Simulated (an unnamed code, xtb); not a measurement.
One start, two levels: [Ga(Me)2(NH3)]+ (intended: bonds 2 C–Ga, 6 C–H, 1 Ga–N, 3 H–N), bond C6-H9 stretched by 0.5 A.

```xyz
13

Ga    -0.4318     0.1505     0.1955
C     -1.4963     0.6255    -1.4748
H     -0.8985     1.2817    -2.1102
H     -2.4209     1.1352    -1.1973
H     -1.7412    -0.2885    -2.0209
C     -0.0517    -0.0572     2.1842
H      0.7830    -0.7454     2.3241
H     -0.9371    -0.4505     2.6879
H      0.3094     1.3582     2.8199
N      1.4774    -0.6472    -0.7343
H      1.4280    -1.6541    -0.9047
H      2.2915    -0.4955    -0.1347
H      1.6878    -0.2131    -1.6351
```
Charge +1, spin multiplicity 1.

With GFN2-xTB in xtb 6.7.1 the first stationary point (minimum) lies 36.3 kcal/mol below the start; the intended bonds are there; point group C1.

**Question.** What does PBE0/def2-TZVP, restricted (unnamed code) give from the same start?

**Answer.** The same connectivity: the first stationary point (minimum) lies 49.1 kcal/mol below the start; the intended bonds are there; point group C1.
Bond lengths (Å): Ga1–C2 1.930, Ga1–C6 1.931, Ga1–N10 2.113, C2–H3 1.093, C2–H4 1.090, C2–H5 1.093, C6–H7 1.093, C6–H8 1.090, C6–H9 1.093, N10–H11 1.019, N10–H12 1.018, N10–H13 1.018; angles (°): C2–Ga1–C6 149.3, C2–Ga1–N10 105.4, C6–Ga1–N10 105.3, Ga1–C2–H3 110.2, Ga1–C2–H4 110.7, Ga1–C2–H5 110.5, H3–C2–H4 108.5, H3–C2–H5 108.1, H4–C2–H5 108.7, Ga1–C6–H7 110.5, Ga1–C6–H8 110.7, Ga1–C6–H9 110.2, H7–C6–H8 108.8, H7–C6–H9 108.1 (the first ones only).  Bonds are judged by distance (1.2 times the sum of covalent radii, 1.32 for bridging hydrogen, 1.5 where pieces are held stiffly; atoms across a flat four-ring of two O, N, S or halogen bridges, and doubly bridged s-block atoms, are not joined).
